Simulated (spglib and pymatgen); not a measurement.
Simulated powder pattern, Co Kα, λ = 1.79026 Å (kinematic, ideal powder, no thermal factors, no anomalous dispersion; the 14 strongest lines at most, above 1 %, up to 2θ = 90°):

| 2θ (°) | I/Imax (%) |
|---|---|
| 15.43 | 10 |
| 19.84 | 100 |
| 25.36 | 21 |
| 25.74 | 57 |
| 29.46 | 23 |
| 30.94 | 24 |
| 33.45 | 23 |
| 33.53 | 12 |
| 33.64 | 10 |
| 33.82 | 59 |
| 34.33 | 27 |
| 40.31 | 12 |
| 46.12 | 13 |
| 50.27 | 13 |

### Question
To which candidate does the pattern belong?
A. CsTi3P5O19, Cm (No. 8), a = 9.4478 Å, b = 14.3286 Å, c = 6.4019 Å, α = γ = 90.00°, β = 105.77°
B. LiTiP2O7, P2₁ (No. 4), a = 4.9487 Å, b = 8.2881 Å, c = 7.0479 Å, α = γ = 90.00°, β = 108.86°
C. TiP2PbO8, C2/c (No. 15), a = 16.8781 Å, b = 5.2329 Å, c = 8.3208 Å, α = γ = 90.00°, β = 116.06°
D. Ti2Ni(PO5)2, P2₁/c (No. 14), a = 7.4167 Å, b = 7.4298 Å, c = 7.4382 Å, α = γ = 90.00°, β = 119.76°

### Answer
B, LiTiP2O7, P2₁ (No. 4), a = 4.9487 Å, b = 8.2881 Å, c = 7.0479 Å, α = γ = 90.00°, β = 108.86°

Other candidates: Ti2Ni(PO5)2, DFT-relaxed, Materials Project mp-18281; TiP2PbO8, DFT-relaxed, Materials Project mp-1191155; CsTi3P5O19, DFT-relaxed, Materials Project mp-561121.

The structure is the DFT-relaxed one (GGA, GGA+U or r2SCAN) of Materials Project entry mp-26629. (spglib and pymatgen; tolerance 0.01 Å.)
